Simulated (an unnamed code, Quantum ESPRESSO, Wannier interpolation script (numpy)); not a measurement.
# Turning the moments of 1 ML Fe on W(110), 1 substrate layers

Aim: see how the Hall vector of 1 ML Fe on W(110), 1 substrate layers follows the direction of the moments.

Main program and level: unnamed code; PBE, plane waves, spinors with spin–orbit coupling; Wannier interpolation.

### 1. Set-up

The cell holds 2 atoms: 1 W and 1 Fe. Cell: a = 2.741 Å, b = 2.741 Å, c = 16.101 Å, α = 90.0°, β = 90.0°, γ = 109.5°. pseudomorphic film on a typed substrate lattice, hard-sphere layer spacings, unrelaxed, 14 A of vacuum. Vacuum lies along c.

 

### 2. The state with spin–orbit coupling, the unnamed code

Anomalous and spin Hall currents need spin–orbit coupling here, so the states are spinors from the start. The run fixes the density and the energy scale for the windows of the Wannier step. With the coupling on, the direction of the moments lowers the symmetry and decides which components may be finite. A path through the zone is solved too, as a test for the model.

Starting order: parallel moments, majority spin along (0.00, 0.00, 1.00).

Contents of input.yaml:

```yaml
crystal:
  lattice:
    - [1.582345, -2.237774, 0.0]
    - [1.582345, 2.237774, 0.0]
    - [0.0, 0.0, 16.101174]
  atoms:
    - { symbol: W, position: [0.0, 0.0, 0.434751] }
    - { symbol: Fe, position: [0.5, 0.5, 0.565249], spin: 2.8, spin_axis: [0.0, 0.0, 1.0] }
kpoints:
  mp_grid: { grid: [8, 8, 1] }
  band_path:
    path:
      - [0.0, 0.0, 0.0]
      - [0.5, -0.5, 0.0]
      - [0.6250000269, -0.3749999731, 0.0]
      - [0.3749999731, 0.3749999731, 0.0]
      - [0.0, 0.0, 0.0]
      - [0.5, 0.0, 0.0]
    npoints: 15
scf:
  occupations: { method: fermi_dirac, width: 0.05 }
  n_extra_bands: 24
  max_iter: 120
  lower_state_search: "off"
hamiltonian:
  xc: pbe
  pseudopotentials: { kind: nc_fr }
magnetization:
  noncollinear: true
  spin_orbit: true
basis:
  ecutwfc: 980.0
output:
  write_bands: true
  eigenvalues: true
checkpoint:
  write: ck
```

Run with:

```console
$ dft run input.yaml --threads 4 --pin off --max-ram 9216MiB --backend cpu --events-out ev --progress --plain --runs-dir out
```

Numbers of over 12 decimals in the logs are rounded to 6 here.

Output:

```text
Warning: basis.ecutwfc = 980 eV is below the records' recommended 1224.512381 eV, and the density's cutoff is lower with it unless basis.ecutrho_ratio is high enough to keep the records' density cutoff: compare with a run at a higher cutoff
scf.n_extra_bands = 24 over 30 filled bands (N_el = 30.0): the run solves 54 bands
Engine: dft, aarch64-unknown-linux-gnu
Pseudopotentials: kind: nc_fr
[...]
k-point 0: bands = [... 26 lower, -0.1915, 0.7416, 0.8325, 1.2448, 1.4268, 1.6500, 2.2211, 2.3103, ... 20 higher]
  k-point 1: bands = [... 26 lower, 0.0156, 0.5398, 1.0960, 1.2117, 1.3697, 1.8345, 1.9523, 2.1067, ... 20 higher]
  k-point 2: bands = [... 26 lower, 0.1432, 0.4778, 0.8760, 1.1281, 1.1631, 2.2431, 2.4563, 2.5943, ... 20 higher]
  k-point 20: bands = [... 26 lower, 0.5108, 1.8176, 2.5393, 2.6588, 2.9963, 3.4049, 3.4274, 3.5436, ... 20 higher]
[key lines of the parts left out:]
SCF converged after 18 iterations
Magnetization: |M| = 2.6010 μB,  M = (-0.0000, -0.0000, +2.6010) μB
Free energy (F): -5475.362930 eV
Fermi energy:    1.580052 eV
```

Run time: 1.9 min. Hardware: 4 threads of Arm Neoverse V1, shared host; peak memory 2 GiB; 7.5 min of CPU time.

Numbers from this step:

- Fermi energy: 1.580 eV
- magnetization: 2.601 μB

The run ends ferromagnetic, in the typed pattern.

The cutoff lies under the one recommended for these potentials, to save time; total energies need not be converged at it.

### 3. Overlaps and projections

The dense sums are done on a tight-binding model made from this coarse mesh. The frozen window covers the Fermi energy, where the model has to be best; the outer window reaches high to give the trial orbitals states to project on.

Trial orbitals: W 6s, W 6p, W 5d, Fe 4s, Fe 4p and Fe 3d (36 spinor functions). The windows are counted from the Fermi energy of the run before: outer to 38.0 eV above it, frozen to 3.0 eV.

input.yaml, the sections that differ from step 2:

```yaml
kpoints:
  mp_grid: { grid: [8, 8, 1] }
checkpoint:
  read: ck
  post_process_only: true
output:
  wannier:
    kmesh: [5, 5, 1]
    projections:
      - { species: W, l: s, shell: 6 }
      - { species: W, l: p, shell: 6 }
      - { species: W, l: d, shell: 5 }
      - { species: Fe, l: s, shell: 4 }
      - { species: Fe, l: p, shell: 4 }
      - { species: Fe, l: d, shell: 3 }
    seedname: w
    disentanglement:
      window: [-5.81, 39.58]
      frozen_window: [-5.81, 4.58]
      conv_tol: 1.0e-07
      mix: 1.0
    minimise: true
    stability_check: false
    conv_tol: 1.0e-05
    max_iter: 1500
    write_tb: true
    ahc: { kmesh: [20, 20, 1], sigma_tolerance_s_per_cm: 50.0 }
# crystal, scf, hamiltonian, magnetization, basis: as in step 2
```

Output:

```text
[...]
W: the file doesn't list 6p, so it is added from the neutral free atom
Fe: the file doesn't list 4p, so it is added from the neutral free atom
[...]
Crystal: 2 atoms, lattice volume = 114.026 Å³
Basis set: ecut = 980 eV, 7861 PW (Γ)
Bands: 54, of which v1, the nominal top of the filled ones, is band 30 counted from 1 (29 counted from 0)
Symmetry: 2 space group operations + 2 with time reversal
[...]
WARN: <dir> 42 periodic images of 42 elements of H(R) lie 4.88e-4 to 1.95e-3 Å beyond their element's nearest image, near the 9.77e-4 Å window within which an element is shared among its images; whether they share it moves the interpolated H(k) by 7.6e-3 eV (Frobenius norm, root mean square over the Brillouin zone); at the model's own mesh points H(k) does not change
[key lines of the parts left out:]
Magnetization: |M| = 2.6010 μB,  M = (-0.0000, -0.0000, +2.6010) μB
Free energy (F): -5475.362930 eV
Fermi energy:    1.580052 eV
```

Elapsed: 6.2 min, on 4 threads; peak memory 3.8 GiB; 24 min of CPU time.

Read from the output:

* gauge-invariant spread: 29.13 Å²
* total spread: 33.30 Å²
* line searches of the spread: 558
* subspace iterations: 1737

The run warns that some states missed the solver's threshold; the test on the path below shows whether that reached the model.

### 4. Sums over the zone

Now the model is summed over the zone. Several meshes show the convergence; the finer ones use the symmetry of the state to skip equivalent points.

A script picks the subspace from the projections, lowers the spread by a short descent, and takes spin and orbital operators from the orthonormalised projections. Pairs of states closer than 0.02 eV are damped in the spin and orbital sums (the key broadening serves the optics alone). Meshes are rounded to multiples of the Wannier mesh, and the results are averaged over the point group, which imposes its zeros and equalities. The tops of the windows are set anew from the energies on the Wannier mesh. The cell holds 16.1 Å along the normal, vacuum included. Logs give S/cm of that cell; tables and results give the sheet's conductance, and components with a current or field along the normal have no meaning. The axis is that of the majority spin, which the programs print as a positive magnetization.

Contents of berry.in:

```
seed = w
model = projections
fermi_energy = 1.58005
temperature = 300
threads = 4
electrons = 14
moments = -0.000 0.000 -0.121  0.000 -0.000 2.622
meshes = 65 65 1  135 135 1  205 205 1
reduce_mesh = true
outer_window = -5.81 38.62
frozen_window = -5.81 4.58
subspace_iterations = 15
spread_steps = 150
start = atomic
broadening = 0.05
plane = -0.5 -0.5 -0.0  1 0 0  0 1 0
plane_points = 61
node_window = 0.2
node_mesh = 14
tight_binding_limit = true
bands_file = bands.tsv
path = 0 0 0  0.5 -0.5 0  0.62500003 -0.37499997 0  0.37499997 0.37499997 0  0 0 0  0.5 0 0
check_window = 1.5
```

Run with:

```console
$ python berry.py berry.in
```

Output:

```text
Wannier interpolation of Berry-phase quantities

 bands 172, functions 36, k-points 25 (5 5 1), neighbours 8
 states in the outer window: 129 to 155; frozen: 20 to 24
 subspace: Omega_I = 30.5494 A^2 after 15 iterations; least singular value of the projections 6.04e-02; spread descent 63 steps; share on the trial orbitals 0.9630
 total spread 42.4595 A^2
   n      centre (A)                     spread (A^2)
   1    0.0000    0.0000    7.7647     1.3619
   2    0.0000    0.0000    7.7712     1.3420
   3    0.0000    0.0000    5.7725     1.3671
   4    0.0000    0.0000    5.7835     1.3688
   5    0.0000    0.0000    6.4906     1.7166
   6    0.0000    0.0000    6.4975     1.7063
[...]
sums are averaged over 4 operations of the point group (2 with time reversal)
 Fermi level of the model for 14 electrons at 300 K: 1.6181 eV (+38 meV from the typed one)

 bands on the path within 1.5 eV of the Fermi level: miss against the run's own, r.m.s. 16.4 meV, largest 81 meV (1263 levels)
 model ready after 10 s

 anomalous Hall conductivity at the Fermi level (S/cm)
   mesh            T = 0: yz          zx          xy    |  T: yz          zx          xy       seconds   points summed
   65   65    1          0.0         0.0        23.2  |         0.0         0.0       -61.2       2.9      4225
  135  135    1          0.0         0.0       -25.2  |         0.0         0.0       -78.7       3.4      4900
  205  205    1          0.0         0.0       -42.2  |         0.0         0.0       -70.9       7.5     11025
 mesh 65 65 1: spin Hall z:xy x:yz y:zx    -219.9       4.2     -23.2; orbital    1442.7    -387.6     609.0; Nernst   0.000   0.000   0.277
 mesh 135 135 1: spin Hall z:xy x:yz y:zx    -216.2       4.2     -21.8; orbital    1442.0    -387.4     606.3; Nernst   0.000   0.000   0.017
 mesh 205 205 1: spin Hall z:xy x:yz y:zx    -217.9       4.2     -22.0; orbital    1442.1    -387.4     606.8; Nernst   0.000   0.000   0.205
 without the off-diagonal position elements, mesh 135 135 1, at T:         0.0         0.0       -78.1
 largest part removed by the averaging on the shifted mesh 65 65 1 (noise of model and mesh): ahc 0, shc 7, ohc 18

 at the Fermi level, T = 300 K: states below 14.000, density of states 2.092 /eV a cell
 anomalous Nernst conductivity yz zx xy (A/(m K)):     0.000     0.000     0.205
 plasma energies xx yy zz (eV):    2.946    3.231    0.000
 spin moment of the model (muB):    0.000    0.000    2.597
 orbital moment about the atoms (muB):   0.0000   0.0000   0.0654
 spin Hall conductivity ((hbar/e) S/cm); rows current, columns field
   x         0.0        0.0        0.0
             0.0        0.0        4.2
             0.0       29.0        0.0
   y         0.0        0.0        0.0
             0.0        0.0        0.0
           -22.0        0.0        0.0
   z         0.0     -217.9        0.0
           165.2        0.0        0.0
             0.0        0.0        0.0
 orbital (atom-centred) Hall conductivity ((hbar/e) S/cm); rows current, columns field
   x         0.0        0.0        0.0
             0.0        0.0     -387.4
             0.0     -422.1        0.0
   y         0.0        0.0      122.5
             0.0        0.0        0.0
           606.8        0.0        0.0
   z         0.0     1442.1        0.0
         -1265.3        0.0        0.0
             0.0        0.0        0.0
 Berry curvature dipole D_ab:   0.0000   0.0221   0.0000  -0.0155   0.0000   0.0000   0.0000   0.0000   0.0000

[...]
curvature map on 61 x 61 points: largest |Omega| x y z (A^2)       15.9       11.4      719.3

 touching points of neighbouring bands within 0.2 eV: 0 found (1 s; the search isn't exhaustive)
    k (fractional)              lower band  E-EF (eV)  Chern number

 done after 30 s
```

Run time: 30 s. Hardware: 4 threads; peak memory 0.49 GiB; 82 s of CPU time.

Counting electrons on the dense mesh moves the Fermi energy by +38 meV from the typed one; the mesh and smearing of the self-consistent run and the miss of the model all enter. All sums of the script use the moved value.

The model follows the run's bands within 1.5 eV of the Fermi energy to 16 meV r.m.s. and 81 meV at worst, inside the 50 and 400 meV that were set as limits.

On the meshes from coarse to fine the Hall conductance at 300 K reads -0.254, -0.327 and -0.295 e²/h. The last step changes it by about 11 %, so the sum is not converged.

On the meshes from coarse to fine the spin Hall component z:xy at 300 K reads -0.914, -0.899 and -0.906 (hbar/e) e²/h. The last step changes it by under 1 %, so at the Fermi energy the sum has settled for this model.

T = 300 K, mesh [205, 205, 1]. Table of anomalous Hall conductivity, xy by shift of the Fermi energy, zero at the neutral filling:

shift of the Fermi energy (eV), anomalous Hall conductivity, xy (e²/h) and a bar from the least value:
```
    -1.50      -0.35 ###########
    -1.40      -0.07 ##############
    -1.35      -0.01 ###############
    -1.25       0.34 ###################
    -1.20       0.61 ######################
    -1.10      -0.46 ##########
    -1.00       0.52 #####################
    -0.95       0.93 #########################
    -0.85      -0.04 ###############
    -0.75      -0.34 ###########
    -0.70      -0.18 #############
    -0.60       0.57 #####################
    -0.55       1.08 ###########################
    -0.45       1.34 ##############################
    -0.35      -0.50 ##########
    -0.30      -0.74 #######
    -0.20      -0.39 ###########
    -0.10      -0.36 ###########
    -0.05      -0.39 ###########
     0.00      -0.29 ############
     0.05      -0.56 #########
     0.10      -1.38 
     0.20      -1.05 ####
     0.30       0.35 ###################
     0.35       0.88 #########################
     0.45       1.20 ############################
     0.55       0.64 ######################
     0.60       0.53 #####################
     0.70       0.41 ####################
     0.75       0.76 ########################
     0.85       0.61 ######################
     0.95       0.13 #################
     1.00      -0.01 ###############
     1.10       0.37 ###################
     1.20       0.40 ####################
     1.25      -0.12 ##############
     1.35      -0.65 ########
     1.40      -0.80 ######
     1.50      -0.24 #############
```

T = 300 K, mesh [205, 205, 1]. Table of spin Hall conductivity, z:xy by shift of the Fermi energy, zero at the neutral filling:

| shift of the Fermi energy (eV) | spin Hall conductivity, z:xy ((hbar/e) e²/h) |
| --- | --- |
| -1.50 | 0.499 |
| -1.40 | 0.305 |
| -1.30 | -0.037 |
| -1.20 | -0.238 |
| -1.10 | -0.648 |
| -1.00 | 0.158 |
| -0.90 | -0.114 |
| -0.80 | -0.982 |
| -0.65 | -1.50 |
| -0.55 | -1.48 |
| -0.45 | -1.21 |
| -0.35 | -1.57 |
| -0.25 | -1.42 |
| -0.15 | -1.37 |
| -0.05 | -1.09 |
| 0.00 | -0.906 |
| 0.05 | -0.446 |
| 0.15 | 0.541 |
| 0.25 | 0.03 |
| 0.35 | -0.543 |
| 0.45 | -1.15 |
| 0.55 | -1.14 |
| 0.65 | -1.14 |
| 0.80 | -0.96 |
| 0.90 | -0.207 |
| 1.00 | -0.042 |
| 1.10 | 0.582 |
| 1.20 | 0.554 |
| 1.30 | 0.616 |
| 1.40 | 0.855 |
| 1.50 | 0.571 |

### 5. Self-consistent run, the unnamed code

The moments are set along another axis, and the chain is run anew.

Starting order: parallel moments, majority spin along (0.58, -0.82, 0.00).

input.yaml, the sections that differ from step 3:

```yaml
crystal:
  lattice:
    - [1.582345, -2.237774, 0.0]
    - [1.582345, 2.237774, 0.0]
    - [0.0, 0.0, 16.101174]
  atoms:
    - { symbol: W, position: [0.0, 0.0, 0.434751] }
    - { symbol: Fe, position: [0.5, 0.5, 0.565249], spin: 2.8, spin_axis: [0.57734989, -0.81649685, 0.0] }
kpoints:
  mp_grid: { grid: [8, 8, 1] }
  band_path:
    path:
      - [0.0, 0.0, 0.0]
      - [0.5, -0.5, 0.0]
      - [0.6250000269, -0.3749999731, 0.0]
      - [0.3749999731, 0.3749999731, 0.0]
      - [0.0, 0.0, 0.0]
      - [0.5, 0.0, 0.0]
    npoints: 15
output:
  write_bands: true
  eigenvalues: true
checkpoint:
  write: ck
# scf, hamiltonian, magnetization, basis: as in step 3
```

Run with:

```console
$ dft run input.yaml --threads 4 --pin off --max-ram 9216MiB --backend cpu --events-out ev --progress --plain --runs-dir out
```

Output:

```text
[...]
Crystal: 2 atoms, lattice volume = 114.026 Å³
Basis set: ecut = 980 eV, 7861 PW (Γ)
Bands: 54, of which v1, the nominal top of the filled ones, is band 30 counted from 1 (29 counted from 0)
Symmetry: 1 space group operations + 1 with time reversal
[...]
k-points: 64
Projection manifold: j_resolved (fully-relativistic pseudo-atomic orbitals)
[...]
k-point 0: bands = [... 26 lower, -0.1962, 0.7344, 0.8453, 1.2538, 1.4087, 1.6569, 2.2179, 2.3105, ... 20 higher]
  k-point 1: bands = [... 26 lower, 0.0048, 0.4781, 1.1404, 1.2299, 1.4032, 1.8054, 1.9268, 2.0984, ... 20 higher]
  k-point 2: bands = [... 26 lower, 0.1237, 0.5004, 0.9050, 1.1268, 1.2263, 2.2559, 2.3521, 2.5768, ... 20 higher]
  k-point 63: bands = [... 26 lower, 0.0615, 0.3232, 0.9722, 1.0121, 1.0946, 1.9399, 2.3698, 2.7114, ... 20 higher]
[key lines of the parts left out:]
SCF converged after 22 iterations
Magnetization: |M| = 2.5885 μB,  M = (-0.0005, -2.5885, -0.0000) μB
Free energy (F): -5475.363320 eV
Fermi energy:    1.584300 eV
```

It took 4.2 min on 4 threads; peak memory 2.4 GiB.

Read from the output:

```
Fermi energy  : 1.584 eV
magnetization : 2.588 μB
```

The run ends ferromagnetic; some typed moments changed sign, turned or fell under 0.15 μB.

### 6. Overlaps and projections

The Wannier step is made anew for this run.

Trial orbitals: W 6s, W 6p, W 5d, Fe 4s, Fe 4p and Fe 3d (36 spinor functions). The windows are counted from the Fermi energy of the run before: outer to 38.0 eV above it, frozen to 3.0 eV.

input.yaml, the sections that differ from step 5:

```yaml
kpoints:
  mp_grid: { grid: [8, 8, 1] }
checkpoint:
  read: ck
  post_process_only: true
output:
  wannier:
    kmesh: [5, 5, 1]
    projections:
      - { species: W, l: s, shell: 6 }
      - { species: W, l: p, shell: 6 }
      - { species: W, l: d, shell: 5 }
      - { species: Fe, l: s, shell: 4 }
      - { species: Fe, l: p, shell: 4 }
      - { species: Fe, l: d, shell: 3 }
    seedname: w
    disentanglement: { window: [-5.82, 39.58], frozen_window: [-5.82, 4.58] }
# crystal, scf, hamiltonian, magnetization, basis: as in step 5
```

Output:

```text
[...]
W: the file doesn't list 6p, so it is added from the neutral free atom
Fe: the file doesn't list 4p, so it is added from the neutral free atom
[...]
Crystal: 2 atoms, lattice volume = 114.026 Å³
Basis set: ecut = 980 eV, 7861 PW (Γ)
Bands: 54, of which v1, the nominal top of the filled ones, is band 30 counted from 1 (29 counted from 0)
Symmetry: 1 space group operations + 1 with time reversal
[...]
--- Band table (eV; the first three rows and the last of 64) ---
  k-point 0: bands = [... 26 lower, -0.1962, 0.7344, 0.8453, 1.2538, 1.4087, 1.6569, 2.2179, 2.3105, ... 20 higher]
  k-point 1: bands = [... 26 lower, 0.0048, 0.4781, 1.1404, 1.2299, 1.4032, 1.8054, 1.9268, 2.0984, ... 20 higher]
  k-point 2: bands = [... 26 lower, 0.1237, 0.5004, 0.9050, 1.1268, 1.2263, 2.2559, 2.3521, 2.5768, ... 20 higher]
  k-point 63: bands = [... 26 lower, 0.0615, 0.3232, 0.9722, 1.0121, 1.0946, 1.9399, 2.3698, 2.7114, ... 20 higher]
[key lines of the parts left out:]
Magnetization: |M| = 2.5885 μB,  M = (-0.0005, -2.5885, +0.0000) μB
Free energy (F): -5475.363320 eV
Fermi energy:    1.584300 eV
```

It took 13 min on 4 threads; peak memory 4.7 GiB.

The run warns that some states missed the solver's threshold; the test on the path below shows whether that reached the model.

The run wrote the overlaps, projections and energies for the next step.

[end of part 1 of 2]

[Logs and program files are shortened in this print: banners, set-up blocks, solver, clock and traceback lines can be left out without a mark of their own.]

[Logs are printed without paths, hosts, clocks, repeated set-up lines and the standing remarks that a program may print on its own settings, such as how far it seeks lower states.]

[Hosts, paths, dates, database ids (printed as entryN), source tags and the programs' standing remarks are cut or masked in the printed files.]

[Where a cell is said to come from a database of computed structures, the database is the Materials Project.]

[Lattice constants of own cells that a recipe calls measured were typed without a cited source.]

[This study's Quantum ESPRESSO runs used version 7.5.]
